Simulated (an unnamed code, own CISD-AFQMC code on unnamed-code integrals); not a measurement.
AlF, SMILES `[F][Al]` (excited triplet) (charge 0, multiplicity 3). This triplet is an excited state, 3.28 eV above the relaxed singlet at the level composite: frozen-core CCSD(T) with HF/cc-pV5Z and the correlation energy extrapolated as X^-3 from cc-pVQZ and cc-pV5Z, plus CCSDT(Q) minus CCSD(T) in cc-pVTZ // B3LYP-D3(BJ)/def2-TZVP (unnamed code).

Z-matrix (Å, degrees):
```
F
Al 1 1.6655
```
Charge 0, spin multiplicity 3.

Frozen-core correlation energies in cc-pVDZ at a geometry from B3LYP-D3(BJ)/def2-TZVP, on an HF energy of -341.33240 Ha (<S^2> = 2.00). Wave-function levels are from the unnamed code, the walk from an own CISD-AFQMC code on the unnamed code integrals (time step 0.005/Ha, trial state from CCSD amplitudes, largest double 0.04).

| level | correlation energy (mHa) |
|---|---|
| MP2 | -212.6 |
| CCSD | -216.5 |
| CCSD(T) | -220.2 |
| CCSDTQ | -221.0 |

What correlation energy does phaseless AFQMC give, and where does it lie among these levels?

-221.0 ± 0.2 mHa (one standard error). AFQMC minus each level: MP2 -8.4 mHa, CCSD -4.5 mHa, CCSD(T) -0.8 mHa, CCSDTQ -0.0 mHa.
